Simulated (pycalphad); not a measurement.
CALPHAD calculation (pycalphad, COST 507 light-alloy database (1999)), 1 atm. The database dates from 1999; later assessments differ in places, in temperatures and in the compounds included. Phase fractions are per mole of atoms.

Give the equilibrium state of Al-89.4Zn (at.%) at 650 K.

hcp (Zn), fraction 0.746, with 97.0 Zn at.%; fcc, fraction 0.254, with 67.1 Zn at.%.
